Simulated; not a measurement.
# Unnamed-code run on VSi (P6_3/mmc, 8 atoms in the cell): self-consistent single point

Computed with PBE (plane waves, PAW; the unnamed code).

Input:

Input for the unnamed code:
```yaml
crystal:
  lattice:
    - [3.411148, 0.000000, 0.000000]
    - [-1.705574, 2.954141, 0.000000]
    - [0.000000, 0.000000, 11.507937]
  atoms:
    - { symbol: V, position: [0.333333, 0.666667, 0.125000], spin: 2.0 }
    - { symbol: V, position: [0.666667, 0.333333, 0.625000], spin: 2.0 }
    - { symbol: V, position: [0.666667, 0.333333, 0.875000], spin: 2.0 }
    - { symbol: V, position: [0.333333, 0.666667, 0.375000], spin: 2.0 }
    - { symbol: Si, position: [0.000000, 0.000000, 0.000000] }
    - { symbol: Si, position: [0.000000, 0.000000, 0.500000] }
    - { symbol: Si, position: [0.333333, 0.666667, 0.750000] }
    - { symbol: Si, position: [0.666667, 0.333333, 0.250000] }
kpoints:
  mp_grid: { grid: [8, 8, 2] }
hamiltonian:
  xc: pbe
  pseudopotentials: { kind: paw }
magnetization:
  spin_polarized: true
scf:
  occupations: { method: cold, width: 0.1 }
output:
  forces: true
  eigenvalues: true
  stress: true
```

Log, with long lists cut:

```
WARN the atoms were moved onto the symmetric positions of the space group found under crystal.symmetry.tolerance 1.0e-5 (fractional …
WARN basis.ecutwfc = 420 eV, the default
WARN dft: RAYON_NUM_THREADS=1 ignored (pool sized by the plan → 1); use --threads N
Pseudopotentials: kind: paw
Pseudopotential: V, paw, valence charge 13
Pseudopotential: Si, paw, valence charge 4
Crystal: 8 atoms, lattice volume = 115.966 Å³
Basis set: ecut = 420 eV, 2307 PW (Γ), exchange–correlation on 48×48×160 points (8 copies of the dense FFT grid, shifted against one another)
Bands: 46, of which v1, the nominal top of the filled ones, is band 34 counted from 1 (33 counted from 0)
Symmetry: 24 space group operations
Space group: P63/mmc (ITA 194), of the structure as read, at distance tolerance 4.9e-5 Å
Magnetic group: BNS 194.263 (UNI 1493), of the structure as read, at distance tolerance 4.9e-5 Å
k-points: 20 of 128
Initial density: superposition of atomic densities (chi_scale 0.1, normalization cell)
Starting moments: Σ|m| = 8 μB on 4 of 8 sites
Initial wavefunctions: pseudopotential atomic-orbital guess
Eigensolver: davidson
Functional: x = pbe(κ = 0.804, μ = 0.2195149727645171), c = pbe(β = 0.06672455060314922)
SCF iter   1: F=—  HF=-14196.950860 eV  |F-HF|=—  |Δ(HF+E_count)|=         —  Δρ=1.15e-1 (↑1.15e-1 ↓5.67e-2)  dr2=6.61e0  dr2_m=7.29e0  M=0.794 μB ∫|m|=1.777 μB  β_m=0.30  ethr=3.10e-3  ⟨swp⟩=5.8  Hψ=6664  notcnv=0
Mixer restart at iter 1: flushing history
all-band conjugate gradients solve this SCF's bands
preconditioner: auto → Kerker (q_TF=auto, 2.496 Å⁻¹)
spin=Collinear: Kerker preconditioning applied to the charge; magnetization (m = ρ↑ − ρ↓) channel mixes plain (no charge-response kernel on spin).
SCF iter   2: F=—  HF=-14192.689461 eV  |F-HF|=—  |Δ(HF+E_count)|=    4.26e0  Δρ=6.83e-2 (↑6.83e-2 ↓5.34e-2)  dr2=1.04e0  dr2_m=3.72e0  M=0.792 μB ∫|m|=1.579 μB  β_m=0.54  ethr=3.10e-3  ⟨swp⟩=3.3  Hψ=3647  notcnv=0  defer=177
   [... lines left out ...]
SCF iter  12: F=—  HF=-14193.721565 eV  |F-HF|=—  |Δ(HF+E_count)|=   5.50e-8  S|Δr|=    0.00e0  Δρ=1.01e-5 (↑8.63e-6 ↓1.01e-5)  dr2=2.44e-8  dr2_m=8.02e-8  M=0.002 μB ∫|m|=0.002 μB  β_m=1.00  ethr=1.47e-10  ⟨swp⟩=7.8  Hψ=7790  notcnv=0
SCF iter  13: F=—  HF=-14193.721565 eV  |F-HF|=—  |Δ(HF+E_count)|=   8.20e-8  S|Δr|=    0.00e0  Δρ=2.95e-6 (↑2.95e-6 ↓2.95e-6)  dr2=3.28e-9  dr2_m=8.76e-9  M=0.001 μB ∫|m|=0.001 μB  β_m=1.00  ethr=3.59e-11  ⟨swp⟩=3.9  Hψ=4972  notcnv=0
SCF iter  14: F=—  HF=-14193.721565 eV  |F-HF|=—  |Δ(HF+E_count)|=   1.07e-8  S|Δr|=    0.00e0  Δρ=4.87e-7 (↑4.56e-7 ↓4.87e-7)  dr2=3.00e-10  dr2_m=1.76e-10  M=0.000 μB ∫|m|=0.000 μB  β_m=1.00  ethr=4.83e-12  ⟨swp⟩=3.0  Hψ=4105  notcnv=0
SCF iter  15: F=-14193.721565 eV  HF=-14193.721565 eV  |F-HF|=2.36e-11  |Δ(HF+E_count)|=  1.96e-10  S|Δr|=    0.00e0  Δρ=9.93e-8 (↑8.38e-8 ↓9.93e-8)  dr2=3.76e-11  dr2_m=3.68e-13  M=0.000 μB ∫|m|=0.000 μB  ethr=1.00e-12  ⟨swp⟩=2.0  Hψ=3365  notcnv=0
SCF 1 converged in 15 iterations: F = -14193.721565 eV  dr2 = 3.76e-11
WARN: the starting moments were not kept: the SCF closed with an absolute magnetisation of 3.7e-6 μB, where they sum to 8 μB in size (4 sites) …
Stability not checked (fill_not_monotonic)
SCF converged after 15 iterations
Magnetization: 0.0000 μB (34.0000 up, 34.0000 down)
Absolute magnetization: 0.0000 μB (∫|ρ↑−ρ↓|, with the PAW one-centre terms)
Spin contamination: 0.0000 ħ² per cell (⟨S²⟩ above its minimum at these occupations)
Per-site moments (μB) at R_I (Å): [(6.271314861212723e-7, 1.0060183572778334), (6.271314860952072e-7, 1.0060183572778334), (6.271314860434659e-7, 1.0060183572778334), (6.27131486057784e-7, 1.0060183572778334), (-1.7189694437605801e-7, [...]
Free energy (F): -14193.721565 eV
Harris-Foulkes:  -14193.721565 eV  (|F-HF|=2.36e-11)
Internal energy: -14193.714307 eV  (E = F + TS)
E sigma→0 (E₀):  -14193.719146 eV
Entropy (-TS):   -0.007258 eV (-0.907 meV/atom)
Fermi energy:    12.637653 eV
--- Per-component energies (eV) ---
  E_band       = -695.027442
  E_kinetic    = 1515.126502
  E_local      = -4987.889506  (includes V_loc(G=0)·N_el)
  E_nonlocal   = -74.169036
  E_hartree    = 2255.535165
  E_xc         = -746.738947
  E_vxc        = -853.905250  (∫ρ·V_xc dr)
  E_paw        = -6504.581656  (= ΣΔE_a)
  E_vpaw       = -805.261173  (= ΣTr[D̂ρ^β])
   [... lines left out ...]
--- Stress (GPa, compression-positive) ---
        0.155015       0.000000       0.000000
        0.000000       0.155015       0.000000
        0.000000       0.000000       5.870897
  P = ⅓ Tr σ = 2.0603 GPa (20.603 kbar)
  The stress holds the Pulay correction. Without it, at fixed plane waves, as pw.x and ABINIT print it: P = 2.0050 GPa
--- Band table (eV; the first three rows and the last of 40) ---
  k-point 0 ↑: bands = ["-51.5185", "-51.5151", "-51.5051", "-51.5016", "-25.4414", "-25.4020", "-25.3875", "-25.3875", "-25.3825", "-25.3825", "-25.3739", "-25.3739", "-25.3689", "-25.3689", "-25.3120", "-25.2717", "1.6967", "2.7019", "2.9364", [...]
  k-point 1 ↑: bands = ["-51.5170", "-51.5170", "-51.5031", "-51.5031", "-25.4247", "-25.4247", "-25.3855", "-25.3855", "-25.3855", "-25.3855", "-25.3709", "-25.3709", "-25.3709", "-25.3709", "-25.2888", "-25.2888", "1.9814", "1.9814", "4.0922", [...]
  k-point 2 ↑: bands = ["-51.5175", "-51.5143", "-51.5041", "-51.5009", "-25.4384", "-25.4048", "-25.3947", "-25.3929", "-25.3903", "-25.3847", "-25.3839", "-25.3794", "-25.3767", "-25.3711", "-25.3089", "-25.2718", "1.9667", "2.9384", "3.1733", [...]
  k-point 19 ↓: bands = ["-51.5101", "-51.5101", "-51.4971", "-51.4971", "-25.4452", "-25.4452", "-25.4307", "-25.4307", "-25.4251", "-25.4251", "-25.4116", "-25.4116", "-25.4009", "-25.4009", "-25.2814", "-25.2814", "5.4571", "5.4571", "5.6535", [...]
```

The run converged in 15 iterations.

The starting cell was generated: these elements placed on a structure prototype, without a prior relaxation; it need not be a known phase or ordering of this composition. Its lattice was rescaled by a random factor within 2.5 % of one. The starting moments vanished: the run ended non-magnetic, which need not be the lowest state. The program warned that a starting moment was not kept. Forces in this geometry exceed 1 eV/Å. The unnamed code's pressure includes its estimate of the finite-basis (Pulay) stress.
